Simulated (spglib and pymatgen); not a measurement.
**KNdTe₂ structure problem**

An unreduced description of a crystal follows.

```xyz
4
Lattice="2.1839 1.2691 8.2439 8.2828 3.0206 14.0813 3.7384 5.4891 7.1824" Properties=species:S:1:pos:R:3 pbc="T T T"
K      1.5434     1.0552     3.8436
Nd     3.4126     3.7998     7.4348
Te     6.7660     3.9441    12.9197
Te     8.3420     6.6760    16.0312
```

**Question.** Reduce this cell to its standard setting and name the space group.

**Answer.** Trigonal, point group -3m, Pearson symbol hR4; the primitive cell holds 4 atoms. Sites, in one of the equivalent choices of origin:

Space group R-3m, hexagonal axes (No. 166); a = 4.6208 Å, b = 4.6208 Å, c = 24.5970 Å, α = 90.00°, β = 90.00°, γ = 120.00°

```csv
atom,site,symmetry,x,y,z
K,3b,-3m,0.0000,0.0000,0.5000
Nd,3a,-3m,0.0000,0.0000,0.0000
Te,6c,3m,0.0000,0.0000,0.2614
```

Structure: Materials Project mp-11740, relaxed with DFT. By spglib and pymatgen, symprec 0.01 Å.
